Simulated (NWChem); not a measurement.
System: CH₃BF₂O; SMILES COB(F)F

```xyz
8

B     -0.0332     0.5255     0.0000
F     -0.7263     1.6483     0.0000
F      1.2915     0.6096     0.0000
O     -0.6799    -0.6445     0.0000
C     -0.0187    -1.8876     0.0000
H     -0.3193    -2.4573     0.8920
H     -0.3193    -2.4573    -0.8920
H      1.0756    -1.7717     0.0000
```
Atoms are numbered in this order, from 1.

Computed with NWChem. Pople sets run with spherical d functions. All runs use the structure optimised with PBE0/def2-SVP. GIAO values for the isolated, static molecule; σ is the absolute isotropic shielding, δ = σ(reference) − σ with the isolated reference molecule computed at the same levels (11B: boron trifluoride, 13C: tetramethylsilane, 19F: trichlorofluoromethane, 1H: tetramethylsilane, 17O: water).

Task: Estimate the computed values for B3LYP/6-311G**. Quantities: δ B1 (ppm); δ F2 (ppm); δ F3 (ppm); δ O4 (ppm); δ C5 (ppm); δ H6 (rotor mean) (ppm).

Result: The δ B1 (ppm) comes out as 2.3 and the δ F2 (ppm) is -138.9. The δ F3 (ppm) comes out as -145.0 and the δ O4 (ppm) comes out as 80.9. The δ C5 (ppm) comes out as 52.5 and the δ H6 (rotor mean) (ppm) is 3.73.
